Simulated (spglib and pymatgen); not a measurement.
Space group P6₃/mcm (No. 193); a = 8.4534 Å, b = 8.4534 Å, c = 5.7776 Å, α = 90.00°, β = 90.00°, γ = 120.00°

```csv
atom,site,symmetry,x,y,z
Zr,4d,3.2,0.3333,0.6667,0.0000
Zr,6g,m2m,0.2209,0.2209,0.2500
Sn,6g,m2m,0.5946,0.5946,0.2500
N,2b,-3.m,0.0000,0.0000,0.0000
```

**Question.** How many optical modes are there at Γ, of which symmetry, and which show in IR and Raman spectra?

**Answer.** Point group 6/mmm, 18 atoms in the primitive cell, 54 modes. Γ = 2A1g + 3A2g + B1g + 2B2g + 3E1g + 5E2g + 4A2u + 4B1u + 2B2u + 6E1u + 4E2u. Acoustic: A2u + E1u. IR active: 3A2u + 5E1u. Raman active: 2A1g + 3E1g + 5E2g. Silent: 3A2g + B1g + 2B2g + 4B1u + 2B2u + 4E2u. (Labels as in phonopy's character tables, standard setting.)

The structure is the DFT-relaxed one (GGA, GGA+U or r2SCAN) of Materials Project entry mp-1189871. Worked out with spglib and pymatgen to 0.01 Å.
